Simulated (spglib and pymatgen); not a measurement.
Simulated powder pattern, Cu Kα1, λ = 1.54056 Å (kinematic, ideal powder, no thermal factors, no anomalous dispersion; the 14 strongest lines at most, above 1 %, up to 2θ = 90°):

```csv
2θ (°),I/Imax (%)
11.17,89
18.90,60
22.01,28
24.01,21
25.48,22
26.43,22
27.47,98
27.83,54
27.93,100
28.46,25
29.75,23
39.57,33
49.17,33
49.35,49
```

Q: Pick the candidate that matches the pattern.
(A) RbGa3S5, P2₁/c (No. 14), a = 7.1809 Å, b = 12.7682 Å, c = 10.3699 Å, α = γ = 90.00°, β = 103.38°
(B) Rb3SbS4, Pnma (No. 62), a = 9.6199 Å, b = 11.1960 Å, c = 9.9153 Å, α = β = γ = 90.00°
(C) Rb3TaS4, Pnma (No. 62), a = 9.6476 Å, b = 11.1278 Å, c = 9.7401 Å, α = β = γ = 90.00°
(D) Zn(GaS2)2, I-42m (No. 121), a = b = 5.1946 Å, c = 10.7716 Å, α = β = γ = 90.00°

A: A, RbGa3S5, P2₁/c (No. 14), a = 7.1809 Å, b = 12.7682 Å, c = 10.3699 Å, α = γ = 90.00°, β = 103.38°

Other candidates: Rb3TaS4, DFT-relaxed, Materials Project mp-17220; Rb3SbS4, DFT-relaxed, Materials Project mp-17154; Zn(GaS2)2, DFT-relaxed, Materials Project mp-34467.

The structure is the DFT-relaxed one (GGA, GGA+U or r2SCAN) of Materials Project entry mp-558706. (spglib and pymatgen; tolerance 0.01 Å.)
